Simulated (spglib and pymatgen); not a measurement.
Space group P2/m (No. 10); a = 5.080 Å, b = 3.145 Å, c = 5.893 Å, α = γ = 90.00°, β = 90.17°

```tsv
atom	site	symmetry	x	y	z
Fe	1h	2/m	0.5000	0.5000	0.5000
Ni	1a	2/m	0.0000	0.0000	0.0000
As	2n	m	0.3160	0.5000	0.1372
As	2m	m	0.1891	0.0000	0.6307
```

Question: Expand the sites to the full conventional cell.

Answer: 6 atoms, in fractional coordinates:

```tsv
atom	x	y	z
Fe	0.5000	0.5000	0.5000
Ni	0.0000	0.0000	0.0000
As	0.3160	0.5000	0.1372
As	0.6840	0.5000	0.8628
As	0.1891	0.0000	0.6307
As	0.8109	0.0000	0.3693
```

The structure is the DFT-relaxed one (GGA, GGA+U or r2SCAN) of Materials Project entry mp-1224951. Worked out with spglib and pymatgen to 0.01 Å.
